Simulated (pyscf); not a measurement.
Optimised with ωB97X-D3(BJ)/def2-SVP in PySCF.

What is the homolytic dissociation enthalpy (298 K, ωB97M-D3(BJ)/def2-TZVP) of the Br–Si bond of HO–Si(OH)(OH)–Br, to HO–Si•(OH)–OH + Br•?

Br–Si to HO–Si•(OH)–OH + Br•: 104.4 kcal/mol. The 7 functionals that were run give +100.2 (PBE) to +108.1 kcal/mol (ωB97X-D3(BJ)). Other isomers of HO–Si•(OH)–OH were not searched in full and may lie lower. Left out: the spin-orbit lowering of Br, which is large for Br, Se, Te and I. Elements up to Kr have no core potential and no relativistic terms here.
